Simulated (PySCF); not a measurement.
Gas-phase reaction: (CH3)3SiH + 4 C = CH3SiH + C6H6

Computed with PySCF and rigid-rotor harmonic-oscillator thermochemistry at 1 bar. † marks an energy on the PBE0/def2-TZVP geometry and frequencies; other levels use their own. 6-31G* has spherical d functions here. Open shells (unrestricted): C (multiplicity 3); the rest are closed-shell singlets. Spin-orbit splitting is ignored; it lowers the true energy and changes the entropy of C. B3LYP is the form with VWN-RPA correlation. CH3SiH: computed as isolated molecules; such fragments, hydroxides, amides, oligomers or adducts are transient or little studied in the gas.

```csv
level,"ΔH°(298 K), kJ"
B3LYP/6-31G*,-2436
B3LYP/def2-TZVP†,-2421
BLYP/def2-TZVP†,-2446
HF/def2-TZVP†,-1686
M06-2X/def2-TZVP†,-2440
PBE/def2-SVP,-2657
PBE/def2-TZVP†,(withheld)
PBE0/def2-SVP†,(withheld)
r2SCAN/def2-TZVP†,(withheld)
LDA/def2-TZVP†,(withheld)
```

Problem. What belongs in the gaps?

Solution. 
- PBE/def2-TZVP†, ΔH°(298 K), kJ: -2588
- PBE0/def2-SVP†, ΔH°(298 K), kJ: -2560
- r2SCAN/def2-TZVP†, ΔH°(298 K), kJ: -2444
- LDA/def2-TZVP†, ΔH°(298 K), kJ: -2917
